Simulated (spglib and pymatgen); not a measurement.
## BiSeClO$_{3}$ structure problem

The cell below is in an arbitrary setting: basis, origin, orientation and order of atoms are not standard.

```
BiSeClO3
1.0
   -3.13388    -5.46331    -1.39172
   10.05607     1.62522     0.87108
    3.36625   -11.20549     6.51266
Bi Cl O Se
4 4 12 4
Direct
  0.02499   0.14638   0.52310
  0.90853   0.80468   0.36480
  0.98521   0.03966   0.02310
  0.73487   0.69796   0.86480
  0.89303   0.54067   0.34023
  0.84865   0.01111   0.84023
  0.46333   0.83323   0.54767
  0.44859   0.30367   0.04767
  0.26381   0.38698   0.32142
  0.93858   0.82866   0.16055
  0.52182   0.08248   0.66055
  0.38832   0.41411   0.84286
  0.63440   0.76186   0.72735
  0.34284   0.13241   0.34286
  0.72018   0.71193   0.04504
  0.74755   0.64192   0.56648
  0.08913   0.45736   0.06648
  0.55311   0.20242   0.82142
  0.20226   0.43023   0.54504
  0.55880   0.01568   0.22735
  0.75689   0.21660   0.24425
  0.36871   0.52714   0.74425
  0.76863   0.62774   0.14365
  0.75937   0.31720   0.64365
```

Problem. Find the space group, the conventional cell and the occupied Wyckoff positions.

Solution. Orthorhombic, point group 222, Pearson symbol oP24; the primitive cell holds 24 atoms. Sites, in one of the equivalent choices of origin:

Space group P2₁2₁2₁ (No. 19); a = 6.450 Å, b = 7.932 Å, c = 8.648 Å, α = β = γ = 90.00°

```csv
atom,site,symmetry,x,y,z
Bi,4a,1,0.0335,0.3034,0.6708
Se,4a,1,0.1506,0.4053,0.0503
Cl,4a,1,0.2574,0.0148,0.6463
O,4a,1,0.3819,0.3909,0.1489
O,4a,1,0.1647,0.6231,0.0334
O,4a,1,0.7369,0.1577,0.1275
```

Coordinates from mp-556378 of the Materials Project (computed, not measured). Worked out with spglib and pymatgen to 0.01 Å.
